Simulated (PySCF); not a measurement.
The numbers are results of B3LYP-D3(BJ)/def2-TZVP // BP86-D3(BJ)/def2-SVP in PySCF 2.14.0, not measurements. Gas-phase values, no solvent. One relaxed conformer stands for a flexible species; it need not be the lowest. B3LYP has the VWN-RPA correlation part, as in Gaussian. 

Reference species: [Hf(OH)2(NH2)2] (neutral, multiplicity 1).

```
Property                               Result
-------------------------------------  ------
charge on the central atom (Mulliken)  1.50 e
coordination number                         4
```

Changed species: [Hf(OH)4] (0 of 4 OH replaced by NH2; the reference has 2 of 4 OH replaced by NH2).

**Question.** Give the shifts of the charge on the central atom (Mulliken) and coordination number.

**Answer.** the charge on the central atom (Mulliken) increases by 0.14 e, to 1.64 e; the coordination number hardly moves.
